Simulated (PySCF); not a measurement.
Gas-phase reaction: 4 F2 + C4H8 (trans-2-butene) = 4 CHF2 + 4 H

Method: PySCF energies plus ideal-gas RRHO corrections (1 bar). † marks an energy on the PBE0/def2-TZVP geometry and frequencies. MP2 freezes the core. Open shells (unrestricted): CHF2 (multiplicity 2), H (multiplicity 2); the rest are closed-shell singlets. B3LYP is the form with VWN-RPA correlation. CHF2: computed as isolated molecules; such fragments, hydroxides, amides, oligomers or adducts are transient or little studied in the gas. MP2 isn't extrapolated to the basis-set limit.

M06-2X/def2-TZVP† gives ΔH°(298 K) = -226 kJ.

Problem. What do ωB97M-V/def2-TZVP†, B3LYP/def2-TZVP†, MP2/def2-TZVPP† give?

Solution. ωB97M-V/def2-TZVP†: -131 kJ; B3LYP/def2-TZVP†: -152 kJ; MP2/def2-TZVPP†: -216 kJ. For scale, ΔH°(298 K) is -226 kJ at this level, -131 kJ at ωB97M-V/def2-TZVP†, and runs from -756 to 499 kJ over the 19 levels computed.
